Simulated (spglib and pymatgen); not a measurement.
Given:

```xyz
22
Lattice="9.4371 0.0000 0.0000 -4.7186 8.1728 0.0000 0.0000 0.0000 6.9357" Properties=species:S:1:pos:R:3 pbc="T T T"
Pr     4.7186     2.7243     1.9883
Pr     0.0000     5.4485     5.4562
Pr     1.8618     6.5234     1.7509
Pr     4.7186     4.8741     5.2187
Pr    -1.8618     6.5234     1.7509
Pr     2.8568     1.6493     5.2187
Pr     0.0000     3.2987     1.7509
Pr     6.5804     1.6493     5.2187
S      1.9039     4.3493     3.6809
S      6.6225     3.8235     0.2130
S      0.0000     7.6469     3.6809
S      2.8147     3.8235     0.2130
S     -1.9039     4.3493     3.6809
S      4.7186     0.5258     0.2130
N      4.7186     2.7243     4.3815
N      0.0000     5.4485     0.9136
Cl     1.8584     1.0729     2.5075
Cl     0.0000     2.1459     5.9753
Cl     7.5788     1.0729     2.5075
Cl     2.8602     7.0999     5.9753
Cl     4.7186     6.0269     2.5075
Cl    -2.8602     7.0999     5.9753
```

### Question
Find the space group, the conventional cell and the occupied Wyckoff positions.

### Answer
Hexagonal, point group 6mm, Pearson symbol hP22; the primitive cell holds 22 atoms. Sites, in one of the equivalent choices of origin:

Space group P6₃mc (No. 186); a = b = 9.4371 Å, c = 6.9357 Å, α = β = 90.00°, γ = 120.00°

```json
[
 {"atom": "Pr", "site": "2b", "symmetry": "3m.", "x": "0.6667", "y": "0.3333", "z": "0.2867"},
 {"atom": "Pr", "site": "6c", "symmetry": ".m.", "x": "0.2018", "y": "0.4036", "z": "0.2524"},
 {"atom": "S", "site": "6c", "symmetry": ".m.", "x": "0.5322", "y": "0.0643", "z": "0.0307"},
 {"atom": "N", "site": "2b", "symmetry": "3m.", "x": "0.3333", "y": "0.6667", "z": "0.1317"},
 {"atom": "Cl", "site": "6c", "symmetry": ".m.", "x": "0.2626", "y": "0.1313", "z": "0.3615"}
]
```

Structure: Materials Project mp-558143, relaxed with DFT. Analysis: spglib and pymatgen, 0.01 Å.
